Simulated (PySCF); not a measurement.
Gas-phase reaction: 4 SnH₂Cl₂ → 2 SnCl₃ + 2 SnH₃Cl + H₂

Energies from PySCF, thermal terms from the rigid-rotor harmonic-oscillator model, ideal gas at 1 bar. † marks an energy on the PBE0/def2-TZVP geometry and frequencies; other levels use their own. MP2 freezes the core. Open shells (unrestricted): SnCl₃ (multiplicity 2); the rest are closed-shell singlets. Sn: scalar-relativistic def2 core potential, no spin-orbit coupling. SnH₂Cl₂, SnCl₃, SnH₃Cl: computed as isolated molecules; such fragments, hydroxides, amides, oligomers or adducts are transient or little studied in the gas. MP2 isn't extrapolated to the basis-set limit.

| level | ΔH°(298 K), kJ |
|---|---|
| BLYP/def2-TZVP† | … |
| HF/def2-TZVP† | … |
| MP2/def2-SVP† | 171 |
| PBE/def2-TZVP† | 115 |
| PBE0/def2-SVP† | … |
| PBE0/def2-TZVP | 146 |

Task: Complete the blanks.

Result: 
- BLYP/def2-TZVP†, ΔH°(298 K), kJ: 86
- HF/def2-TZVP†, ΔH°(298 K), kJ: 137
- PBE0/def2-SVP†, ΔH°(298 K), kJ: 148
